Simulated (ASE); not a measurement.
SiC (wurtzite; 2H polytype), cell Si48C48, started from the crystal [in the run: mean temperature 1542 K (target 1500 K); density 3.12 g/cm³, volume +3 % from the start crystal's]; MD at a mean temperature of 1542 K and a mean pressure of -0.1 GPa, 1.5 ps sampled (in preparation the cell's angles were held).

**Question.** Give the list of vibrational (phonon) peaks (above a quarter of the tallest; of peaks within two resolution widths the taller alone); mean vibrational (phonon) frequency at the level the machine-learned potential CHGNet 0.3.0 in ASE.

**Answer.** 
| Property | Result |
|---|---|
| list of vibrational (phonon) peaks (above a quarter of the tallest; of peaks within two resolution widths the taller alone) | 8.1, 13.6, 19.6 THz (resolution 1.3 THz) |
| mean vibrational (phonon) frequency | 14.7 THz |
